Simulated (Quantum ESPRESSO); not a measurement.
```
CELL_PARAMETERS angstrom
      0.00000     4.30544     4.30544
      4.30544     0.00000     4.30544
      4.30544     4.30544     0.00000
ATOMIC_POSITIONS crystal
  Cs 0.25000 0.25000 0.25000
  Cs 0.75000 0.75000 0.75000
  Na 0.50000 0.50000 0.50000
  Ga 0.00000 0.00000 0.00000
  H  0.20988 0.79012 0.79012
  H  0.79012 0.20988 0.20988
  H  0.79012 0.20988 0.79012
  H  0.20988 0.79012 0.20988
  H  0.79012 0.79012 0.20988
  H  0.20988 0.20988 0.79012
```
The cell comes from the Materials Project (a computed structure). It is Cs2NaGaH6 in Fm-3m; whether this form has been observed was not checked. Stability against distortions was not tested.

A lattice sum over point charges, one formal value an element (Cs +1, Na +1, Ga +3, H -1), with no Sternheimer factor, costs far less than a self-consistent run. Taken along the main axis of each site's self-consistent tensor, it gives:

```csv
site,"V along that axis, point charges (a.u.)"
"H (atoms 5, 6, 7, 8, 9, 10)",0.127
```

Q: How do the values of PBE PAW (JTH datasets; density from pw.x of a modified build of Quantum ESPRESSO, gradients reconstructed from it by a script) compare?

A: 
```tsv
site	Vzz, PAW (a.u.)	PAW over point charges
H	0.045	0.4
```
  Cores are frozen. Against all-electron runs on small test molecules, this scheme's |Vzz| missed by −3 to +1 % on H.
